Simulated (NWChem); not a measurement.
Species: C₃H₇B; SMILES CBC=C

```xyz
11

B     -0.7401     0.6335     0.0000
H     -1.8512     1.0942     0.0000
C      0.4574     1.6512     0.0000
H      1.4662     1.2244     0.0000
H      0.3692     2.3181     0.8712
H      0.3692     2.3181    -0.8712
C     -0.5984    -0.9141     0.0000
C      0.5830    -1.5579     0.0000
H     -1.4968    -1.5352     0.0000
H      0.6639    -2.6444     0.0000
H      1.5280    -1.0180     0.0000
```
Atoms are numbered in this order, from 1.

All runs: NWChem. Pople sets run with spherical d functions. Medium grid unless said otherwise, to which SCAN and Minnesota functionals are sensitive. Coordinates come from a B3LYP/6-31G* (spherical d) optimisation. Hybrids' shares of exact exchange are those that their runs print; pure functionals count as 0. The functionals differ in more than this share.

```csv
row,share of exact exchange,orbital gap (eV)
PBE/6-31G*,0.00,4.46
HCTH/407/6-31G*,0.00,4.56
B3LYP/6-31G*,0.20,withheld
PBE0/6-31G*,0.25,6.54
M06-2X/6-31G*,0.54,8.67
```

Problem. Fit a straight line of the last column on the one before it, predict the withheld value, and compare with the run.

Solution. 
1. Means of the 4 shown rows: x = 0.198, y = 6.057. Slope Σ(x − x̄)(y − ȳ)/Σ(x − x̄)² = 1.531/0.1981 = 7.731; intercept 4.531.
2. The shown rows scatter about the line by 0.057 (root mean square); the largest residual is +0.08, at PBE0/6-31G*.
3. At x = 0.20 (B3LYP/6-31G*; inside the shown range) the line gives 6.08.
4. The run gives 6.10, +0.02 from the line, 0.4 times the scatter.
